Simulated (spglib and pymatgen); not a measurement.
Space group Fm-3m (No. 225); a = b = c = 11.5742 Å, α = β = γ = 90.00°

| atom | site | symmetry | x | y | z |
|---|---|---|---|---|---|
| Cs | 8c | -43m | 0.2500 | 0.2500 | 0.2500 |
| Rb | 4b | m-3m | 0.5000 | 0.5000 | 0.5000 |
| Y | 4a | m-3m | 0.0000 | 0.0000 | 0.0000 |
| Cl | 24e | 4m.m | 0.0000 | 0.0000 | 0.2285 |

### Question
With the formal charges Cs +1, Rb +1, Y +3, Cl -1, give the electrostatic site potentials and the Ewald energy per formula unit.

### Answer
Ewald energy -70.15 eV per Cs2RbYCl6 (-6768 kJ/mol). Potentials: Cs (8c) -6.67 V, Rb (4b) -9.28 V, Y (4a) -21.99 V, Cl (24e) 8.62 V (zero of potential: the cell average). This is the point-charge term alone, without repulsion, polarisation or covalency.

Structure: Materials Project mp-1112114, relaxed with DFT. By spglib and pymatgen, symprec 0.01 Å.
